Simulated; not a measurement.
Someone proposes this structure and relaxes it. In(Me)3(NH3) (intended: bonds 9 C–H, 3 C–In, 3 H–N, 1 In–N), torsions set: C2-In1-C6-H7 = 0 deg, C2-In1-C10-H11 = -60 deg.

```xyz
17

In    -0.3565     0.1886     0.3042
C      0.1232     2.3211    -0.1586
H      0.9645     2.3833    -0.8455
H      0.3843     2.8628     0.7489
H     -0.7295     2.8170    -0.6190
C      0.4638    -0.7455     2.1588
H      1.0694    -0.0343     2.7189
H      1.0834    -1.6076     1.9155
H     -0.3467    -1.0833     2.8032
C     -2.0488    -0.8082    -0.7599
H     -2.9833    -0.2856    -0.5639
H     -2.1592    -1.8399    -0.4296
H     -1.8817    -0.8097    -1.8345
N      1.4144    -0.7418    -1.1990
H      1.5340    -1.7375    -1.0449
H      2.3018    -0.2824    -1.0226
H      1.1668    -0.5966    -2.1719
```
Charge 0, spin multiplicity 1.

Describe the outcome of relaxing it with PBE0/def2-TZVP with def2 ECPs, restricted as run.

After 61 energy evaluations the energy has fallen by 0.082 eV and the intended bonds are there. The end point (C3): very flat minimum (lowest mode 6i cm⁻¹; its symmetry is not resolved). The set torsions now read -38, -78°.

Final geometry:
Distances (Å): In1–C2 2.180, In1–C6 2.180, In1–C10 2.180, In1–N14 2.445, C2–H3 1.093, C2–H4 1.093, C2–H5 1.093, C6–H7 1.093, C6–H8 1.093, C6–H9 1.093, C10–H11 1.093, C10–H12 1.093, C10–H13 1.093, N14–H15 1.013, N14–H16 1.013, N14–H17 1.013; angles (°): C2–In1–C6 118.8, C2–In1–C10 118.8, C2–In1–N14 96.2, C6–In1–C10 118.9, C6–In1–N14 96.2, C10–In1–N14 96.2, In1–C2–H3 111.4, In1–C2–H4 110.4, In1–C2–H5 111.5, H3–C2–H4 107.4, H3–C2–H5 108.5, H4–C2–H5 107.4, In1–C6–H7 111.5, In1–C6–H8 111.4, In1–C6–H9 110.4, H7–C6–H8 108.5, H7–C6–H9 107.4, H8–C6–H9 107.4, In1–C10–H11 110.4, In1–C10–H12 111.5, In1–C10–H13 111.4, H11–C10–H12 107.4, H11–C10–H13 107.4, H12–C10–H13 108.5, In1–N14–H15 111.0, In1–N14–H16 111.0, In1–N14–H17 111.0, H15–N14–H16 107.9, H15–N14–H17 107.9, H16–N14–H17 107.9.

Bonds are judged by distance (1.2 times the sum of covalent radii, 1.32 for bridging hydrogen, 1.5 where pieces are held stiffly; atoms across a flat four-ring of two O, N, S or halogen bridges, and doubly bridged s-block atoms, are not joined).
